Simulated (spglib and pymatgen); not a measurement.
Simulated powder pattern, Cu Kα1, λ = 1.54056 Å (kinematic, ideal powder, no thermal factors, no anomalous dispersion; the 14 strongest lines at most, above 1 %, up to 2θ = 90°):

| 2θ (°) | I/Imax (%) |
|---|---|
| 14.49 | 18 |
| 20.55 | 2.7 |
| 25.23 | 10 |
| 29.22 | 100 |
| 32.76 | 4.9 |
| 38.98 | 6.2 |
| 41.80 | 29 |
| 44.46 | 3.4 |
| 51.81 | 42 |
| 54.09 | 4.0 |
| 60.59 | 19 |
| 68.67 | 19 |
| 76.32 | 6.3 |
| 83.72 | 23 |

### Question
To which candidate does the pattern belong?
A. LiBi3(BrO2)2, Cmcm (No. 63), a = 5.5565 Å, b = 12.9505 Å, c = 11.0773 Å, α = β = γ = 90.00°
B. KBa3(BiO3)4, Pmm2 (No. 25), a = 6.1741 Å, b = 8.7508 Å, c = 6.2504 Å, α = β = γ = 90.00°
C. Ba4Li(BiO4)3, Im-3m (No. 229), a = b = c = 8.6376 Å, α = β = γ = 90.00°
D. Ba3LiRu2O9, P6₃/mmc (No. 194), a = b = 5.8677 Å, c = 14.3939 Å, α = β = 90.00°, γ = 120.00°

### Answer
C, Ba4Li(BiO4)3, Im-3m (No. 229), a = b = c = 8.6376 Å, α = β = γ = 90.00°

Other candidates: KBa3(BiO3)4, DFT-relaxed, Materials Project mp-1223500; Ba3LiRu2O9, DFT-relaxed, Materials Project mp-542122; LiBi3(BrO2)2, DFT-relaxed, Materials Project mp-768150.

The structure is the DFT-relaxed one (GGA, GGA+U or r2SCAN) of Materials Project entry mp-1214461. (spglib and pymatgen; tolerance 0.01 Å.)
